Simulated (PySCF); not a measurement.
Gas-phase reaction: 2 B(OCH₃)₃ + 2 OH = B₂O₂ + 4 CH₂OH + 2 CH₃OH

Computed with PySCF and rigid-rotor harmonic-oscillator thermochemistry at 1 bar. † marks an energy on the PBE0/def2-TZVP geometry and frequencies; other levels use their own. 6-31G* has spherical d functions here. Open shells (unrestricted): OH (multiplicity 2, electronic degeneracy 4), CH₂OH (multiplicity 2); the rest are closed-shell singlets. Spin-orbit splitting is ignored; it lowers the true energy and changes the entropy of OH. B3LYP is the form with VWN-RPA correlation. No R ln 2 is added for the mirror-image form of CH₂OH. The harmonic model lacks anharmonicity and excited electronic states, which grow with temperature; levels with a mode under 35 cm⁻¹ are left out. Internal rotation in B(OCH₃)₃, CH₂OH, CH₃OH is treated as a harmonic vibration of one conformer, which makes the entropy rough.

ΔH° and ΔS° at 298 K: B3LYP/def2-TZVP† 746 kJ, 522 J/K; HF/6-31G* 950 kJ, 540 J/K; HF/def2-TZVP† 860 kJ, 522 J/K.

**Question.** With the heat capacities included, give log10 K (1 bar) at 500, 800, 1000, 1200, 1600 K from B3LYP/def2-TZVP†, HF/6-31G*, HF/def2-TZVP†.

**Answer.** 
| T (K) | B3LYP/def2-TZVP† | HF/6-31G* | HF/def2-TZVP† |
|---|---|---|---|
| 500 | -50.7 | -71.0 | -62.6 |
| 800 | -21.5 | -33.9 | -28.9 |
| 1000 | -11.8 | -21.6 | -17.8 |
| 1200 | -5.5 | -13.4 | -10.4 |
| 1600 | 2.3 | -3.4 | -1.4 |
